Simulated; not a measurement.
Worked example: relaxation of the atoms of SiS2 (P1, 6 atoms in the cell).

Computed with PBE (plane waves, PAW).

The change in words: atoms moved at random; relax: default → atoms; relax.f_tol: default → 0.03 eV/Å. Reference geometry:
```
SiS2
1.0
    2.88717     0.00000     0.00000
   -1.44359     2.50036     0.00000
    0.00000     0.00000    11.22992
Si S
2 4
Direct
  0.33333   0.66667   0.25000
  0.66667   0.33333   0.75000
  0.33333   0.66667   0.62750
  0.66667   0.33333   0.12750
  0.66667   0.33333   0.37250
  0.33333   0.66667   0.87250
```

Reference input (self-consistent single point, DFT, PBE, plane waves, default PAW files): kpoints.mp_grid.grid = 7 7 2; hamiltonian.xc = pbe; hamiltonian.pseudopotentials = {kind: paw} (the program's default PAW files); scf.occupations.method = methfessel_paxton; scf.occupations.width = 0.1 eV. This run's input differs from it in these lines:

Input for the program:
```diff
@@ -6,8 +6,8 @@
   atoms:
-    - { symbol: Si, position: [0.333333, 0.666667, 0.250000] }
-    - { symbol: Si, position: [0.666667, 0.333333, 0.750000] }
-    - { symbol: S, position: [0.333333, 0.666667, 0.627500] }
-    - { symbol: S, position: [0.666667, 0.333333, 0.127500] }
-    - { symbol: S, position: [0.666667, 0.333333, 0.372500] }
-    - { symbol: S, position: [0.333333, 0.666667, 0.872500] }
+    - { symbol: Si, position: [0.334546, 0.673469, 0.251504] }
+    - { symbol: Si, position: [0.661032, 0.330276, 0.749518] }
+    - { symbol: S, position: [0.345970, 0.678290, 0.628774] }
+    - { symbol: S, position: [0.658054, 0.320272, 0.130778] }
+    - { symbol: S, position: [0.653129, 0.329876, 0.370286] }
+    - { symbol: S, position: [0.347269, 0.667816, 0.869142] }
 kpoints:
@@ -23,2 +23,4 @@
     width: 0.1
+relax:
+  f_tol: 0.03
 output:
```

Output, abridged:

```
   [... SCF lines of the steps left out ...]
relax step   1: F+E_penalty+E_count = -4876.42195308 eV  Δ(F+E_penalty+E_count) = +0.000e0 eV  max|allowed force component| = 4.400e0 eV/Å  Δτ_max = 0.0000 Å  (5 SCF iters, dr2 threshold 2.25e-5 eV, accepted)
relax step   2: F+E_penalty+E_count = -4877.50563033 eV  Δ(F+E_penalty+E_count) = -1.084e0 eV  max|allowed force component| = 4.447e-1 eV/Å  Δτ_max = 0.1907 Å  (6 SCF iters, dr2 threshold 1.00e-4 eV, accepted)
   [... lines left out ...]
relax step   5: F+E_penalty+E_count = -4877.53762630 eV  Δ(F+E_penalty+E_count) = -7.129e-3 eV  max|allowed force component| = 2.630e-2 eV/Å  Δτ_max = 0.0904 Å  (7 SCF iters, accepted)
relax step   6: F+E_penalty+E_count = -4877.53086401 eV  Δ(F+E_penalty+E_count) = +6.762e-3 eV  max|allowed force component| = 9.302e-2 eV/Å  Δτ_max = 0.1463 Å  (7 SCF iters, rejected (line search))
relax step   7: F+E_penalty+E_count = -4877.53873488 eV  Δ(F+E_penalty+E_count) = -1.109e-3 eV  max|allowed force component| = 1.722e-2 eV/Å  Δτ_max = 0.0344 Å  (6 SCF iters, accepted)
Stability not checked (fill_not_monotonic)
Free energy (F): -4877.538735 eV
Internal energy: -4877.538567 eV  (E = F + TS)
E sigma→0 (E₀):  -4877.538693 eV
Entropy (-TS):   -0.000167 eV (-0.028 meV/atom)
Fermi energy:    11.700105 eV
--- Forces (eV/Å), atoms counted from 1 ---
  atom   1  Si     0.00017756     0.00408484     0.00038944
  atom   2  Si    -0.00144701    -0.00418633     0.00003423
  atom   3  S      0.00065819    -0.00219108    -0.00689196
  atom   4  S     -0.01722167     0.00628796    -0.00672711
  atom   5  S      0.00952531    -0.01048855     0.00671547
  atom   6  S      0.00830680     0.00649349     0.00647546
   [... lines left out ...]
    - { symbol: S, position: [0.30017658410332954, 0.6037298933901603, 0.6166155669824789] }
    - { symbol: S, position: [0.7036041366757657, 0.3944039738439811, 0.11655951821152151] }
    - { symbol: S, position: [0.696701177527594, 0.40158168750996237, 0.3833874008500486] }
    - { symbol: S, position: [0.29954902627189656, 0.6002063337173872, 0.883441791231063] }
```

The run converged. 

Summary of the result:
| Property | Result |
|---|---|
| Free energy E − TS (on the zero of these files) | -4877.5387 eV |
| Fermi level (on the code's own zero) | 11.70 eV |
| Pressure | 32.57 GPa |
| Largest force (vector length) | 0.020 eV/Å |
| Relaxation steps | 7 |

The starting cell was generated: these elements placed on a structure prototype, without a prior relaxation; it need not be a known phase or ordering of this composition. For this run, on top of that: atoms moved at random. The program's pressure includes its estimate of the finite-basis (Pulay) stress. The run gives no clean gap (levels at the Fermi energy touch, overlap or are partly filled at this smearing), which alone does not show that the compound is a metal.

Cost on one core of a shared machine: roughly 70 s.
